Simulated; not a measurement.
Z-matrix (Å, degrees):
```
C
O 1 1.2108
C 1 1.4738 2 129.51
H 3 1.0875 1 110.59 2 0.04
H 3 1.0974 4 110.45 1 121.29
H 3 1.0974 4 110.45 5 117.43
C 1 1.5649 2 109.79 3 180.00
O 7 1.2413 1 112.74 2 -0.04
H 8 1.0324 7 104.52 1 0.03
H 7 1.0904 8 118.03 9 -179.97
```
Charge +1, spin multiplicity 1.

Level of theory: frozen-core CCSD(T)/cc-pVTZ // TPSSh-D3(BJ)/def2-TZVP.

```
Property                       Result
----------------------  -------------
HF energy               -266.03319 Ha
MP2 correlation energy    -0.93839 Ha
```

### Question
Estimate the CCSD correlation energy, the (T) correction, the total energy and the T1 diagnostic.

### Answer

```json
{
  "CCSD correlation energy": "-0.96049 Ha",
  "(T) correction": "-0.04296 Ha",
  "CCSD(T) total energy": "-267.03665 Ha",
  "T1 diagnostic": "0.017"
}
```
